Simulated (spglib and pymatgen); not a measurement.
## Cs₂KSbBr₆ in Fm-3m

```cif
data_Br24Cs8K4Sb4
_chemical_formula_sum 'K4 Cs8 Sb4 Br24'
_space_group_name_H-M_alt 'Fm-3m'
_space_group_IT_number 225
_space_group_name_Hall '-F 4 2 3'
_cell_length_a 11.97557
_cell_length_b 11.97557
_cell_length_c 11.97557
_cell_angle_alpha 90.000
_cell_angle_beta 90.000
_cell_angle_gamma 90.000
loop_
_atom_site_label
_atom_site_type_symbol
_atom_site_symmetry_multiplicity
_atom_site_Wyckoff_symbol
_atom_site_fract_x
_atom_site_fract_y
_atom_site_fract_z
_atom_site_occupancy
K1 K 4 b 0.50000 0.50000 0.50000 1
Cs1 Cs 8 c 0.25000 0.25000 0.25000 1
Sb1 Sb 4 a 0.00000 0.00000 0.00000 1
Br1 Br 24 e 0.00000 0.00000 0.23527 1
```

Question: How many optical modes are there at Γ, of which symmetry, and which show in IR and Raman spectra?

Answer: Point group m-3m, 10 atoms in the primitive cell, 30 modes. Γ = A1g + Eg + T1g + 2T2g + 5T1u + T2u. Acoustic: T1u. IR active: 4T1u. Raman active: A1g + Eg + 2T2g. Silent: T1g + T2u. (Labels as in phonopy's character tables, standard setting.)

Question: State what symmetry allows for the dielectric, piezoelectric and elastic tensors.

Answer: 
- Point group: m-3m
- Centre of inversion: yes
- Chiral (Sohncke) group: no
- Spontaneous polarisation: forbidden
- Dielectric tensor: 1 independent; non-zero ε11, ε22, ε33
- Piezoelectric tensor: all zero
- Elastic tensor: 3 independent; non-zero C11, C12, C13, C22, C23, C33, C44, C55, C66

(Cartesian frame: a along x, b in the xy plane; Voigt indices.)

Structure: Materials Project mp-1112853, relaxed with DFT. By spglib and pymatgen, symprec 0.01 Å.
